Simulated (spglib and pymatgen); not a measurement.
**Nd₅As₂ClO₁₀ structure problem**

Nd5As2ClO10: monoclinic, a = 12.5344 Å, b = 5.7422 Å, c = 9.1167 Å, α = 90.00°, β = 116.25°, γ = 90.00°.

Q: Give the spacings of the planes (212) and (0 -1 1) and the angle between them.

A: d(212) = 2.498 Å, d(0 -1 1) = 4.699 Å, angle between normals 83.8°; both lie in the zone [3 -2 -2].

Q: Compute d for (-2 3 -1) and (-2 0 3) and their interplanar angle.

A: d(-2 3 -1) = 1.718 Å, d(-2 0 3) = 3.035 Å, angle between normals 99.7°; both lie in the zone [986].

Q: Compute d for (2 3 -2) and (-2 1 1) and their interplanar angle.

A: d(2 3 -2) = 1.752 Å, d(-2 1 1) = 4.163 Å, angle between normals 64.8°; both lie in the zone [528].

Structure: Materials Project mp-558340, relaxed with DFT. Analysis: spglib and pymatgen, 0.01 Å.
